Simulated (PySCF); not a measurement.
Gas-phase reaction: 2 AlO + 6 F = 2 AlF3 + O2

Computed with PySCF and rigid-rotor harmonic-oscillator thermochemistry at 1 bar. The comparison is the NASA 1993 polynomial table, which mixes measured and estimated data. † marks an energy on the PBE0/def2-TZVP geometry and frequencies. Open shells (unrestricted): AlO (multiplicity 2), F (multiplicity 2, electronic degeneracy 6), O2 (multiplicity 3); the rest are closed-shell singlets. Spin-orbit splitting is ignored; it lowers the true energy and changes the entropy of F. The harmonic model lacks anharmonicity and excited electronic states, which grow with temperature; levels with a mode under 35 cm⁻¹ are left out. The table's entry may be an old estimate for AlO, AlF3 (not checked at source).

```json
[
 {"level": "table", "ΔH°(298 K), kJ": "-3028.9", "minus table": "-", "ΔG°(1200 K), kJ": "-2252.1"},
 {"level": "BLYP/def2-TZVP†", "ΔH°(298 K), kJ": "-2969.5", "minus table": "59.4", "ΔG°(1200 K), kJ": "-2188.0"},
 {"level": "PBE/def2-TZVP†", "ΔH°(298 K), kJ": "-3036.6", "minus table": "-7.7", "ΔG°(1200 K), kJ": "-2255.0"},
 {"level": "PBE0/def2-QZVP†", "ΔH°(298 K), kJ": "-2978.6", "minus table": "50.3", "ΔG°(1200 K), kJ": "-2197.1"},
 {"level": "PBE0/def2-SVP†", "ΔH°(298 K), kJ": "-2963.6", "minus table": "65.3", "ΔG°(1200 K), kJ": "-2182.0"},
 {"level": "r2SCAN/def2-TZVP†", "ΔH°(298 K), kJ": "-3018.8", "minus table": "10.1", "ΔG°(1200 K), kJ": "-2237.3"},
 {"level": "ωB97M-V/def2-TZVP†", "ΔH°(298 K), kJ": "-3019.5", "minus table": "9.4", "ΔG°(1200 K), kJ": "-2238.0"},
 {"level": "ωB97X-V/def2-TZVP†", "ΔH°(298 K), kJ": "-3045.1", "minus table": "-16.2", "ΔG°(1200 K), kJ": "-2263.6"}
]
```
